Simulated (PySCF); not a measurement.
Gas-phase reaction: 2 C₂H₅ + 6 HNC → 5 CH₃CN + NH

Computed with PySCF and rigid-rotor harmonic-oscillator thermochemistry at 1 bar. The comparison is the NASA 1993 polynomial table, which mixes measured and estimated data. S°(298 K) at PBE0/def2-TZVP differs from the NASA 1993 table for C₂H₅ (+9 J/mol/K); whether the harmonic model or the table's entry is off was not settled. † marks an energy on the PBE0/def2-TZVP geometry and frequencies; other levels use their own. MP2 freezes the core. 6-31G* has spherical d functions here. Open shells (unrestricted): C₂H₅ (multiplicity 2), NH (multiplicity 3); the rest are closed-shell singlets. B3LYP is the form with VWN-RPA correlation. MP2 isn't extrapolated to the basis-set limit; its ΔH°(298 K) is -736.5 kJ in def2-SVP and -732.6 kJ in def2-TZVPP. The harmonic model lacks anharmonicity and excited electronic states, which grow with temperature; levels with a mode under 35 cm⁻¹ are left out. Internal rotation in C₂H₅ is treated as a harmonic vibration of one conformer, which makes the entropy rough. The table's entry may be an old estimate for C₂H₅, HNC, CH₃CN, NH (not checked at source).

```
level               ΔH°(298 K), kJ  minus table  ΔG°(600 K), kJ
------------------  --------------  -----------  --------------
table                       -724.4            -          -521.8
B3LYP/6-31G*                -750.5        -26.1          -532.8
BLYP/def2-TZVP†             -631.4         93.0          -414.9
HF/6-31G*                   -669.8         54.6          -456.5
HF/def2-TZVP†               -590.5        133.9          -373.9
M06-2X/def2-TZVP†           -644.2         80.2          -427.7
MP2/def2-TZVPP†             -732.6         -8.2          -516.0
PBE/def2-TZVP†              -700.9         23.5          -484.3
PBE0/def2-SVP†              -714.0         10.4          -497.4
PBE0/def2-TZVP              -705.2         19.2          -488.7
LDA/def2-TZVP†              -762.8        -38.4          -546.3
ωB97M-V/def2-TZVP†          -625.3         99.1          -408.8
```
